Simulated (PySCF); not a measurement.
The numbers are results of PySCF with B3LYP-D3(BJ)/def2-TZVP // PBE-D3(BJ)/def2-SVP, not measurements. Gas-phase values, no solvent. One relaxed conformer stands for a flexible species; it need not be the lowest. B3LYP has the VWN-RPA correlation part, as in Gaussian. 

Reference species: [Zr(N(CH3)2)2(Br)2] (neutral, multiplicity 1).

* **LUMO**: -1.66 eV
* **HOMO–LUMO gap**: 4.99 eV
* **HOMO**: -6.64 eV
* **coordination number**: 6

Changed species: [Zr(N(CH3)2)3(Br)] (1 of 4 N(CH3)2 replaced by Br; the reference has 2 of 4 N(CH3)2 replaced by Br).

Predict the effect on the LUMO, HOMO–LUMO gap, HOMO and coordination number.

the LUMO rises by 1.08 eV, to -0.58 eV; the HOMO–LUMO gap goes up by 0.73 eV, to 5.72 eV; the HOMO goes up by 0.35 eV, to -6.29 eV; the coordination number rises by 1, to 7.
